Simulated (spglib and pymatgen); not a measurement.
## Dy5Si3C: one structure

A powder of Dy₅Si₃C is hexagonal.

Simulated powder pattern, Cu Kα, λ = 1.54184 Å (kinematic, ideal powder, no thermal factors, no anomalous dispersion; the 18 strongest lines at most, above 1 %, up to 2θ = 90°):

```json
[
 {"2θ (°)": "20.99", "I/Imax (%)": "23"},
 {"2θ (°)": "24.28", "I/Imax (%)": "24"},
 {"2θ (°)": "25.25", "I/Imax (%)": "32"},
 {"2θ (°)": "30.55", "I/Imax (%)": "56"},
 {"2θ (°)": "32.31", "I/Imax (%)": "53"},
 {"2θ (°)": "35.22", "I/Imax (%)": "72"},
 {"2θ (°)": "35.32", "I/Imax (%)": "100"},
 {"2θ (°)": "36.78", "I/Imax (%)": "21"},
 {"2θ (°)": "46.83", "I/Imax (%)": "12"},
 {"2θ (°)": "51.84", "I/Imax (%)": "28"},
 {"2θ (°)": "54.37", "I/Imax (%)": "29"},
 {"2θ (°)": "57.63", "I/Imax (%)": "28"},
 {"2θ (°)": "57.78", "I/Imax (%)": "11"},
 {"2θ (°)": "58.04", "I/Imax (%)": "25"},
 {"2θ (°)": "67.77", "I/Imax (%)": "13"},
 {"2θ (°)": "70.72", "I/Imax (%)": "17"},
 {"2θ (°)": "73.38", "I/Imax (%)": "13"},
 {"2θ (°)": "86.07", "I/Imax (%)": "18"}
]
```

Assign Miller indices and find the cell.

Centring P, a = b = 8.464 Å, c = 6.382 Å, α = β = 90.00°, γ = 120.00°. Lines: 20.99° (1 1 -2 0), 24.28° (2 0 -2 0), 25.25° (1 1 -2 1), 30.55° (1 0 -1 2), 32.31° (2 1 -3 0), 35.22° (1 1 -2 2), 35.32° (2 1 -3 1), 36.78° (3 0 -3 0), 46.83° (3 0 -3 2), 51.84° (2 2 -4 2), 54.37° (2 1 -3 3), 57.63° (4 1 -5 0), 57.78° (0004), 58.04° (4 0 -4 2), 67.77° (2 1 -3 4), 70.72° (5 0 -5 2), 73.38° (3 3 -6 2), 86.07° (4 1 -5 4). The structure behind the pattern has space group P6₃/mcm (No. 193); the lines alone need not fix it.

Coordinates from mp-1105665 of the Materials Project (computed, not measured). Analysis: spglib and pymatgen, 0.01 Å.
